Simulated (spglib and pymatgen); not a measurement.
## Ta2Se3: one structure

Here is the system:

```cif
data_Se6Ta4
_chemical_formula_sum 'Ta4 Se6'
_space_group_name_H-M_alt 'P 1'
_space_group_IT_number 1
_cell_length_a 6.62382
_cell_length_b 3.42564
_cell_length_c 9.27578
_cell_angle_alpha 90.000
_cell_angle_beta 104.453
_cell_angle_gamma 90.000
loop_
_space_group_symop_operation_xyz
  'x, y, z'
loop_
_atom_site_label
_atom_site_type_symbol
_atom_site_fract_x
_atom_site_fract_y
_atom_site_fract_z
_atom_site_occupancy
Ta1 Ta 0.11310 0.75000 0.63298 1
Ta2 Ta 0.88690 0.25000 0.36702 1
Ta3 Ta 0.32471 0.75000 0.00099 1
Ta4 Ta 0.67529 0.25000 0.99901 1
Se1 Se 0.72836 0.75000 0.51194 1
Se2 Se 0.27164 0.25000 0.48806 1
Se3 Se 0.96733 0.75000 0.15770 1
Se4 Se 0.03267 0.25000 0.84230 1
Se5 Se 0.47562 0.25000 0.20496 1
Se6 Se 0.52438 0.75000 0.79504 1
```

### Question
Reduce this cell to its standard setting and name the space group.

### Answer
Monoclinic, point group 2/m, Pearson symbol mP10; the primitive cell holds 10 atoms. Sites, in one of the equivalent choices of origin:

Space group P2₁/m (No. 11); a = 6.6238 Å, b = 3.4256 Å, c = 9.2758 Å, α = 90.00°, β = 104.45°, γ = 90.00°

| atom | site | symmetry | x | y | z |
|---|---|---|---|---|---|
| Ta | 2e | m | 0.1131 | 0.7500 | 0.6330 |
| Ta | 2e | m | 0.3247 | 0.7500 | 0.0010 |
| Se | 2e | m | 0.2716 | 0.2500 | 0.4881 |
| Se | 2e | m | 0.0327 | 0.2500 | 0.8423 |
| Se | 2e | m | 0.4756 | 0.2500 | 0.2050 |

The structure is the DFT-relaxed one (GGA, GGA+U or r2SCAN) of Materials Project entry mp-9983. By spglib and pymatgen, symprec 0.01 Å.
